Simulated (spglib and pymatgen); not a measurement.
# Ba6Br2N3Cl: a form to analyse

Input:

```yaml
crystal:
  lattice:
    - [10.87467, -2.09279, 0.00000]
    - [10.87467, 2.09279, 0.00000]
    - [-2.41712, 0.00000, 7.90352]
  atoms:
    - { symbol: Ba, position: [0.07596, 0.07596, 0.68827] }
    - { symbol: Ba, position: [0.92404, 0.92404, 0.31173] }
    - { symbol: Ba, position: [0.74290, 0.74290, 0.68662] }
    - { symbol: Ba, position: [0.25710, 0.25710, 0.31338] }
    - { symbol: Ba, position: [0.41056, 0.41056, 0.68982] }
    - { symbol: Ba, position: [0.58944, 0.58944, 0.31018] }
    - { symbol: Br, position: [0.66662, 0.66662, 0.00001] }
    - { symbol: Br, position: [0.33338, 0.33338, 0.99999] }
    - { symbol: N, position: [0.50000, 0.50000, 0.50000] }
    - { symbol: N, position: [0.16651, 0.16651, 0.49988] }
    - { symbol: N, position: [0.83349, 0.83349, 0.50012] }
    - { symbol: Cl, position: [0.00000, 0.00000, 0.00000] }
```

Task: Reduce this cell to its standard setting and name the space group.

Result: Monoclinic, point group 2/m, Pearson symbol mS24; the primitive cell holds 12 atoms. Sites, in one of the equivalent choices of origin:

Space group C2/m (No. 12); a = 21.7493 Å, b = 4.1856 Å, c = 8.2649 Å, α = 90.00°, β = 107.01°, γ = 90.00°

| atom | site | symmetry | x | y | z |
|---|---|---|---|---|---|
| Ba | 4i | m | 0.0760 | 0.0000 | 0.6883 |
| Ba | 4i | m | 0.2571 | 0.0000 | 0.3134 |
| Ba | 4i | m | 0.0894 | 0.5000 | 0.3102 |
| Br | 4i | m | 0.3334 | 0.0000 | 0.0000 |
| N | 2d | 2/m | 0.0000 | 0.5000 | 0.5000 |
| N | 4i | m | 0.1665 | 0.0000 | 0.4999 |
| Cl | 2a | 2/m | 0.0000 | 0.0000 | 0.0000 |

Coordinates from mp-1227985 of the Materials Project (computed, not measured). Analysis: spglib and pymatgen, 0.01 Å.
